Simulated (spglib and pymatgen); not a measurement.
**CeNiGe$_{2}$ structure problem**

```
CELL_PARAMETERS angstrom
      2.12099    -8.33482     0.00000
      2.12099     8.33482     0.00000
      0.00000     0.00000     4.22164
ATOMIC_POSITIONS crystal
  Ce 0.89186 0.10814 0.25000
  Ce 0.10814 0.89186 0.75000
  Ni 0.68216 0.31784 0.25000
  Ni 0.31784 0.68216 0.75000
  Ge 0.45755 0.54245 0.75000
  Ge 0.54245 0.45755 0.25000
  Ge 0.74935 0.25065 0.75000
  Ge 0.25065 0.74935 0.25000
```

Problem. Compute the reciprocal basis b1, b2, b3 (a_i·b_j = 2π δ_ij).

Solution. rows in 1/Å:
```
 1.4812  -0.3769   0.0000
 1.4812   0.3769   0.0000
 0.0000   0.0000   1.4883
```

Zone volume 1.662 Å⁻³.

Problem. Reduce the Γ-centred 8×8×8 Monkhorst–Pack mesh by symmetry and time reversal: how many points are left?

Solution. 105 of 512.

Structure: Materials Project mp-3541, relaxed with DFT. Analysis: spglib and pymatgen, 0.01 Å.
